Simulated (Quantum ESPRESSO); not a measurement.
## Effort and miss along a sweep of ecutwfc: NaH (Fm-3m, 2 atoms in the cell)

```xyz
2
Lattice="-2.3843 0.0000 2.3843 0.0000 2.3843 2.3843 -2.3843 2.3843 0.0000" Properties=species:S:1:pos:R:3 pbc="T T T"
Na     0.0000     0.0000     0.0000
H     -2.3843     2.3843     2.3843
```

Method of the run: PBE, PseudoDojo standard norm-conserving (PBE) pseudopotentials (plane waves; Quantum ESPRESSO).

Base settings: ecutwfc = 90 Ry; occupations = smearing; smearing = gaussian; degauss = 0.00147 Ry; potentials = {Na: Na.upf, H: H.upf}; K_POINTS = automatic 10 10 10 0 0 0; conv_thr = 1e-10 Ry.

Misses are taken against the tightest run, 180 Ry, which need not be fully converged itself. The energy is the free energy per atom.

The count of work is k-points × plane waves × bands × iterations; it is no time, and leaves out set-up, grids and terms that scale otherwise. 

The starting cell comes from a database of computed structures (which also holds hypothetical and non-ambient phases and stackings), without a prior relaxation at this level. Its lattice was rescaled by a random factor within 2.5 % of one.

The runs (ecutwfc): 36 Ry | 45 Ry | 54 Ry | 63 Ry | 72 Ry | 81 Ry | 90 Ry | 103 Ry | 117 Ry | 135 Ry | 158 Ry | 180 Ry.

### Question
Which is the coarsest setting among those run that, with all tighter ones, holds the energy within 2 meV/atom of the reference, and what does it save?

### Answer
81 Ry, off by 0.66 meV/atom; it needs 0.30 of the reference's count of work.

### Question
What does the step from 45 Ry to 90 Ry buy?

### Answer
It takes the miss in the energy from 2700 to 0.42 meV/atom, for 2.8 times the count of work.

| ecutwfc | energy less reference (meV/atom) | pressure less reference (GPa) | gap on the mesh less reference (eV) | count of work / reference |
|---|---|---|---|---|
| 36 Ry | 9052.65 | -315.88 | -0.243 | 0.11 |
| 45 Ry | 2695.73 | -141.69 | -0.106 | 0.13 |
| 54 Ry | 613.90 | -47.45 | -0.035 | 0.17 |
| 63 Ry | 99.36 | -11.23 | -0.006 | 0.21 |
| 72 Ry | 9.49 | -1.61 | 0.000 | 0.26 |
| 81 Ry | 0.66 | -0.07 | 0.000 | 0.30 |
| 90 Ry | 0.42 | 0.00 | 0.000 | 0.36 |
| 103 Ry | 0.31 | 0.00 | 0.000 | 0.43 |
| 117 Ry | 0.23 | 0.00 | 0.000 | 0.52 |
| 135 Ry | 0.10 | 0.00 | 0.000 | 0.65 |
| 158 Ry | 0.07 | 0.00 | 0.000 | 0.82 |
| 180 Ry | 0.00 | 0.00 | 0.000 | 1.0 |
